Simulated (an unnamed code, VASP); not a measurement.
**Cross-check of SnTe2 between VASP and the unnamed code**

Aim: how closely do two programs agree when they are given the same cell, functional and k mesh? The cell is taken from a series of runs on this material, whose earlier steps may have relaxed, scaled, displaced or heated it; both programs get it as it stands.

Calculated with the unnamed code; plane waves, with VASP 6.6.1 beside it; PBEsol.

## 1. The starting structure

The cell holds 12 atoms: 4 Sn and 8 Te. Its edges and angles: a = 6.427 Å, b = 7.422 Å, c = 32.576 Å, α = 90.0°, β = 90.0°, γ = 90.0°. It derives from SnTe2. Vacuum lies along c.

Structure file:

```xyz
12
Lattice="5.5662 -3.2137 0.0000 3.7108 6.4273 0.0000 0.0000 0.0000 32.5759" Properties=species:S:1:pos:R:3
Sn    5.5662   -1.0712    9.6800
Sn    3.7108    2.1424   10.3200
Sn    7.4217    2.1424   10.3200
Sn    1.8554   -1.0712    9.6800
Te    1.5956    0.9344   12.0869
Te    5.5776    0.7778   12.1796
Te    3.9706    4.4218   12.1796
Te    3.6995   -1.8490   12.0869
Te    2.1152    1.2081    7.8204
Te    5.5549    1.3646    7.9131
Te    3.4510    4.1480    7.9131
Te    7.4330    3.9915    7.8204
```

## 2. VASP: single point, PBEsol

A single point takes one fixed geometry, so differences don't come from the geometry; what else differs is listed under the comparison.

Lines of VASP's logs that name or quote its potential files are left out.

INCAR

```
SYSTEM = SnTe2
PREC = Accurate
ENCUT = 400
EDIFF = 1E-06
NELM = 120
ISMEAR = 1
SIGMA = 0.2
LREAL = .FALSE.
ALGO = Normal
GGA = PS
NBANDS = 64
LORBIT = 11
LWAVE = .FALSE.
LCHARG = .FALSE.
ISIF = 2
LDIPOL = .TRUE.
IDIPOL = 3
DIPOL = 0.5 0.5 0.307
LVHAR = .TRUE.
LASPH = .TRUE.
GGA_COMPAT = .FALSE.
NELMDL = -8
KPAR = 2
```

POSCAR

```
SnTe2
1.0
    5.5662388631     -3.2136695060      0.0000000000
    3.7108259088      6.4273390120      0.0000000000
    0.0000000000      0.0000000000     32.5758524092
Sn Te
4 8
Direct
    0.8333333333      0.2500000000      0.2971526233
    0.3333333333      0.5000000000      0.3167990778
    0.8333333333      0.7500000000      0.3167990778
    0.3333333333      0.0000000000      0.2971526233
    0.1423076130      0.2165268285      0.3710399952
    0.6910257203      0.4665268285      0.3738853827
    0.1910257203      0.7834731715      0.3738853827
    0.6423076130      0.0334731715      0.3710399952
    0.1910257203      0.2834731715      0.2400663184
    0.6423076130      0.5334731715      0.2429117059
    0.1423076130      0.7165268285      0.2429117059
    0.6910257203      0.9665268285      0.2400663184
```

KPOINTS

```
Automatic mesh
0
Gamma
6 6 1
0 0 0
```

The projector-augmented-wave data sets are Sn_d and Te (PBE family, release 64).

Run with:

```bash
> mpirun -np 2 vasp_std
```

Numbers of over 12 decimals in the logs are rounded to 6 here.

Log:

```text
[banner, memory and clock lines left out]
running    2 mpi-ranks, on    1 nodes
 distrk:  each k-point on    1 cores,    2 groups
 distr:  one band on    1 cores,    1 groups

 POSCAR found type information on POSCAR SnTe
 POSCAR found :  2 types and      12 ions
|                                                                             |
|               ----> ADVICE to this user running VASP <----                  |
|                                                                             |
|     You enforced a specific xc type in the INCAR file but a different       |
|     [... a line on the potential file left out ...]
|     I HOPE YOU KNOW WHAT YOU ARE DOING!                                     |
|                                                                             |

 LDA part: xc-table for (Slater+PW92), standard interpolation
 POSCAR, INCAR and KPOINTS ok, starting setup
 FFT: planning ... GRIDC
 FFT: planning ... GRID_SOFT
 FFT: planning ... GRID
 WAVECAR not read
 entering main loop
       N       E                     dE             d eps       ncg     rms          rms(c)
DAV:   1     0.724827180878E+03    0.72483E+03   -0.35513E+04  2512   0.100E+03
DAV:   2     0.389655909871E+02   -0.68586E+03   -0.67611E+03  2672   0.243E+02
DAV:   3    -0.405935271283E+02   -0.79559E+02   -0.78979E+02  2552   0.101E+02
DAV:   4    -0.439784258706E+02   -0.33849E+01   -0.33769E+01  2592   0.240E+01
DAV:   5    -0.440985590968E+02   -0.12013E+00   -0.12010E+00  2896   0.456E+00
DAV:   6    -0.441029527032E+02   -0.43936E-02   -0.43934E-02  3024   0.809E-01
DAV:   7    -0.441031101160E+02   -0.15741E-03   -0.15741E-03  3192   0.135E-01
DAV:   8    -0.441031140404E+02   -0.39244E-05   -0.39231E-05  3040   0.208E-02    0.159E+01
DAV:   9    -0.438948237384E+02    0.20829E+00   -0.28160E-01  2560   0.289E+00    0.914E+00
DAV:  10    -0.438246579118E+02    0.70166E-01   -0.32925E-01  2328   0.242E+00    0.735E-01
DAV:  11    -0.438249395421E+02   -0.28163E-03   -0.35473E-02  2344   0.926E-01    0.639E-01
DAV:  12    -0.438235929067E+02    0.13466E-02   -0.22055E-03  2704   0.235E-01    0.284E-01
DAV:  13    -0.438225707032E+02    0.10222E-02   -0.20230E-03  2488   0.246E-01    0.780E-02
DAV:  14    -0.438225703349E+02    0.36835E-06   -0.40942E-04  2440   0.578E-02    0.752E-02
[...]
DAV:  20    -0.438236033312E+02   -0.59750E-04   -0.12109E-06  1792   0.270E-03    0.285E-03
DAV:  21    -0.438236436711E+02   -0.40340E-04   -0.53859E-07  1576   0.148E-03    0.130E-03
DAV:  22    -0.438236682373E+02   -0.24566E-04   -0.43496E-07  1568   0.127E-03    0.443E-04
DAV:  23    -0.438236765661E+02   -0.83288E-05   -0.11802E-07  1512   0.786E-04    0.221E-04
DAV:  24    -0.438236797935E+02   -0.32273E-05   -0.16079E-08  1424   0.580E-04    0.183E-04
DAV:  25    -0.438236820933E+02   -0.22999E-05   -0.11715E-08  1432   0.389E-04    0.748E-05
DAV:  26    -0.438236832183E+02   -0.11250E-05    0.10082E-09  1400   0.386E-04    0.993E-05
DAV:  27    -0.438236840920E+02   -0.87371E-06    0.96506E-09  1344   0.313E-04
   1 F= -.43823684E+02 E0= -.43821550E+02  d E =-.640111E-02
```

OUTCAR, selected parts (step 2):

```text
ion  position               nearest neighbor table
   1  0.833  0.250  0.297-  12 2.95   9 2.97  10 3.01   6 3.11   5 3.13   8 3.14   4 3.71   4 3.71

  LATTYP: Found a simple orthorhombic cell.
 ALAT       =     6.4273390120
 B/A-ratio  =     1.1547005384
 C/A-ratio  =     5.0683264643

 Subroutine GETGRP returns: Found  4 space group operations
 (whereof  1 operations were pure point group operations)

The static configuration has the point symmetry C_1 .
 The point group associated with its full space group is C_2v.

 Found     16 irreducible k-points:

   k-points           NKPTS =     16   k-points in BZ     NKDIM =     16   number of bands    NBANDS=     64

   dimension x,y,z NGX =    42 NGY =   48 NGZ =  216
   dimension x,y,z NGXF=    84 NGYF=   96 NGZF=  432

   ENCUT  =  400.0 eV  29.40 Ry    5.42 a.u.  10.48 12.10 53.12*2*pi/ulx,y,z

   NELECT =     104.0000    total number of electrons

 k-points in reciprocal lattice and weights: Automatic mesh
   0.00000000  0.00000000  0.00000000       0.028
   0.16666667 -0.00000000  0.00000000       0.056
   0.33333333 -0.00000000  0.00000000       0.056
   0.50000000  0.00000000  0.00000000       0.028
   0.00000000  0.16666667  0.00000000       0.056
   0.16666667  0.16666667  0.00000000       0.111
   0.33333333  0.16666667  0.00000000       0.111
   0.50000000  0.16666667  0.00000000       0.056
   0.00000000  0.33333333  0.00000000       0.056
[...]
0.33333333  0.50000000  0.00000000       0.056
   0.50000000  0.50000000  0.00000000       0.028

 dipolmoment           0.000000      0.000000      0.000005 electrons x Angstroem

 average (electrostatic) potential at core
       1-108.8562       2-108.8562       3-108.8562       4-108.8562       5 -96.4594
       6 -96.3080       7 -96.3080       8 -96.4594       9 -96.3080      10 -96.4594
      11 -96.4594      12 -96.3080

 E-fermi :  -2.1083

 k-point     1 :       0.0000    0.0000    0.0000
  band No.  band energies     occupation
    ...
     47      -3.1850      2.00000
     48      -3.1455      2.00000
     49      -2.7841      2.00002
     50      -2.6627      2.00063
     51      -2.0940      0.87998
     52      -1.8676     -0.07077
     53      -1.2632     -0.00000
     54      -1.1663     -0.00000
     55      -0.9061     -0.00000
     56      -0.6776     -0.00000
    ...

 k-point     2 :       0.1667   -0.0000    0.0000
  band No.  band energies     occupation
    ...
     48      -3.0143      2.00000
     49      -2.9846      2.00000
     50      -2.9109      2.00000
     51      -2.4431      2.03936
     52      -2.0611      0.61267
     53      -1.5421     -0.00047
     54      -1.3848     -0.00000
     55      -1.2703     -0.00000
     56      -0.8478     -0.00000
     57      -0.4393     -0.00000
    ...

 k-point     3 :       0.3333   -0.0000    0.0000
  band No.  band energies     occupation
    ...
     48      -3.1537      2.00000
     49      -2.9289      2.00000
     50      -2.7938      2.00001
     51      -2.7482      2.00006
     52      -2.4676      2.02912
     53      -1.8926     -0.06292
     54      -1.8449     -0.06862
     55      -1.3114     -0.00000
     56      -1.2055     -0.00000
     57      -0.3422     -0.00000
    ...

  Total        1.6025855      2.9410402      0.7489516      1.1591358      0.0000000      0.0000000
  in kB        1.6523583      3.0323824      0.7722124      1.1951360      0.0000000      0.0000000
  external PRESSURE =       1.8189843 kB  Pullay stress =       0.0000000 kB

  energy-cutoff  :      400.00
  volume of cell :     1553.92
      direct lattice vectors                 reciprocal lattice vectors
     5.566238863 -3.213669506  0.000000000     0.134740894 -0.077792691  0.000000000
     3.710825909  6.427339012  0.000000000     0.067370447  0.116689037  0.000000000
     0.000000000  0.000000000 32.575852409     0.000000000  0.000000000  0.030697585

 POSITION                                       TOTAL-FORCE (eV/Angst)
 -----------------------------------------------------------------------------------
      5.56624     -1.07122      9.68000         0.035412      0.006835     -0.013578
      3.71083      2.14245     10.32000         0.011787     -0.034085      0.013578
      7.42165      2.14245     10.32000         0.035412      0.006835      0.013578
      1.85541     -1.07122      9.68000         0.011787     -0.034085     -0.013578
      1.59561      0.93436     12.08694        -0.040211      0.031828     -0.028451
      5.57761      0.77780     12.17964         0.045175      0.031270      0.121459
      3.97063      4.42175     12.17964        -0.004493     -0.054758      0.121459
      3.69945     -1.84902     12.08694        -0.047670      0.018909     -0.028451
      2.11521      1.20808      7.82036        -0.004493     -0.054758     -0.121459
      5.55486      1.36465      7.91306        -0.047670      0.018909      0.028451
      3.45102      4.14803      7.91306        -0.040211      0.031828      0.028451
      7.43303      3.99147      7.82036         0.045175      0.031270     -0.121459
 -----------------------------------------------------------------------------------
    total drift:                               -0.000104      0.000060      0.000012

  FREE ENERGIE OF THE ION-ELECTRON SYSTEM (eV)
  ---------------------------------------------------
  free  energy   TOTEN  =       -43.8236840920 eV

  energy  without entropy=      -43.8172829808  energy(sigma->0) =      -43.82155039

 vacuum level on the upper side and lower side of the slab         2.681         2.681

 total charge
# of ion       s       p       d       tot
------------------------------------------
    1        1.287   0.880  10.012  12.180
    2        1.287   0.880  10.012  12.180
    3        1.287   0.880  10.012  12.180
    4        1.287   0.880  10.012  12.180
    5        1.420   1.836   0.036   3.292
    6        1.412   1.878   0.034   3.324
    7        1.412   1.878   0.034   3.324
    8        1.420   1.836   0.036   3.292
    9        1.412   1.878   0.034   3.324
   10        1.420   1.836   0.036   3.292
   11        1.420   1.836   0.036   3.292
   12        1.412   1.878   0.034   3.324
--------------------------------------------------
tot         16.475  18.380  40.329  75.185

[... 3 further parts left out ...]
```

The PAW data sets were made with PBE, which is usual practice but a small mismatch for other functionals.

(Continued in part 2 of 2.)

[Lines on the potential files, build, host, timing and source positions are cut from VASP's logs without a mark.]

[Logs are printed without paths, hosts, clocks, repeated set-up lines and the standing remarks that a program may print on its own settings, such as how far it seeks lower states.]

[Hosts, paths, dates, database ids (printed as entryN), source tags and the programs' standing remarks are cut or masked in the printed files.]

[VASP runs that did not converge can be left out without a line of their own.]
